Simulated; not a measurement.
Unnamed-code run on AlB2 (P6/mmm, 3 atoms in the cell): self-consistent single point.

Method: PBE (plane waves, PAW; the unnamed code).

The change in words: lattice scaled by 0.98. Reference geometry:
```
CELL_PARAMETERS angstrom
      2.98931     0.00000     0.00000
     -1.49465     2.58881     0.00000
      0.00000     0.00000     3.26026
ATOMIC_POSITIONS crystal
  Al 0.00000 0.00000 0.00000
  B  0.66667 0.33333 0.50000
  B  0.33333 0.66667 0.50000
```

Reference input (self-consistent single point, DFT, PBE, plane waves, default PAW files): basis.ecutwfc = 30.9 Ry; kpoints.mp_grid.grid = 17 17 13; hamiltonian.xc = pbe; hamiltonian.pseudopotentials = {kind: paw} (the program's default PAW files); scf.occupations.method = fermi_dirac; scf.occupations.width = 0.0037 Ry. This run's input differs from it in these lines:

```diff
@@ -2,5 +2,5 @@
   lattice:
-    - [2.98930600, 0.00000000, 0.00000000]
-    - [-1.49465300, 2.58881500, 0.00000000]
-    - [0.00000000, 0.00000000, 3.26025600]
+    - [2.92952000, 0.00000000, 0.00000000]
+    - [-1.46476000, 2.53703900, 0.00000000]
+    - [0.00000000, 0.00000000, 3.19505100]
   atoms:
```

Output, abridged:

```
SCF iter   1: F=—  HF=-849.358971 eV  |F-HF|=—  |Δ(HF+E_count)|=         —  Δρ=3.42e-3  dr2=2.24e-3  ethr=1.77e-3  ⟨swp⟩=5.6  Hψ=14505  notcnv=0
all-band conjugate gradients solve this SCF's bands
preconditioner: auto → none
SCF iter   2: F=—  HF=-849.358847 eV  |F-HF|=—  |Δ(HF+E_count)|=   1.24e-4  Δρ=2.05e-3  dr2=8.91e-4  ethr=2.49e-5  ⟨swp⟩=1.2  Hψ=3996  notcnv=0  defer=1
SCF iter   3: F=—  HF=-849.358677 eV  |F-HF|=—  |Δ(HF+E_count)|=   1.69e-4  Δρ=2.05e-4  dr2=1.53e-5  ethr=9.90e-6  ⟨swp⟩=2.0  Hψ=3015  notcnv=0  defer=1
SCF iter   4: F=—  HF=-849.358632 eV  |F-HF|=—  |Δ(HF+E_count)|=   4.53e-5  Δρ=6.78e-5  dr2=3.45e-7  ethr=1.70e-7  ⟨swp⟩=2.1  Hψ=2785  notcnv=0  defer=1
iter 5 did not close the SCF: its close was put off for the readings that it lacked (scf_convergence_deferred on its scf_iter line)
SCF iter   5: F=-849.358633 eV  HF=-849.358633 eV  |F-HF|=8.90e-9  |Δ(HF+E_count)|=   4.71e-7  Δρ=8.93e-6  dr2=5.43e-9  ethr=3.83e-9  ⟨swp⟩=2.4  Hψ=3069  notcnv=0  defer=1
SCF iter   6: F=-849.358633 eV  HF=-849.358633 eV  |F-HF|=3.12e-11  |Δ(HF+E_count)|=   9.29e-9  Δρ=7.95e-7  dr2=4.71e-11  ethr=6.03e-11  ⟨swp⟩=2.6  Hψ=8837  notcnv=0
SCF 1 converged in 6 iterations: F = -849.358633 eV  dr2 = 4.71e-11
Free energy (F): -849.358633 eV
Internal energy: -849.355954 eV  (E = F + TS)
E sigma→0 (E₀):  -849.357293 eV
Entropy (-TS):   -0.002679 eV (-0.893 meV/atom)
Fermi energy:    12.887142 eV
--- Forces (eV/Å), atoms counted from 1 ---
  atom   1  Al    -0.00000000    -0.00000000     0.00000000
   [... zero for the other atoms too ...]
--- Stress (GPa, compression-positive) ---
       20.619124       0.000000       0.000000
       -0.000000      20.619124       0.000000
        0.000000       0.000000      12.392885
  P = ⅓ Tr σ = 17.8770 GPa (178.770 kbar)
  The stress holds the Pulay correction. Without it, at fixed plane waves, as pw.x and ABINIT print it: P = 17.6217 GPa
```

The run converged in 6 iterations. Against the reference run the free energy goes up by 32.7 meV/atom and the pressure goes from 3.97 to 17.88 GPa.

The starting cell comes from a database of computed structures (which also holds hypothetical and non-ambient phases and stackings), without a prior relaxation at this level. Its lattice was rescaled by a random factor within 2.5 % of one. For this run, on top of that: lattice scaled by 0.98. With a pressure of about 18 GPa the cell is away from its equilibrium volume at this level. The unnamed code's pressure includes its estimate of the finite-basis (Pulay) stress.

Keys are those of the unnamed code.
